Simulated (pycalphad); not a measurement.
## Effect of Zr content in Sn-Zr

CALPHAD calculation (pycalphad, COST 507 light-alloy database (1999)), 1 atm. The data set is of 1999 and partly superseded. Phase fractions are per mole of atoms.

Task: One of these alloys has its liquidus at 1001 K, its solidus at 502 K, and holds liquid 0.92, SN2ZR 0.08 at 650 K. Which?
(A) Sn-12.19Zr (wt.%)
(B) Sn-2.962Zr (wt.%)
(C) Sn-3.966Zr (wt.%)

Result: B, Sn-2.962Zr (wt.%). The others: Sn-3.966Zr (wt.%), liquidus 1095, solidus 502; Sn-12.19Zr (wt.%), liquidus 1391, solidus 502

Database names, with the compositions (at.%) that they take in these runs: SN2ZR: Sn 67 Zr 33.
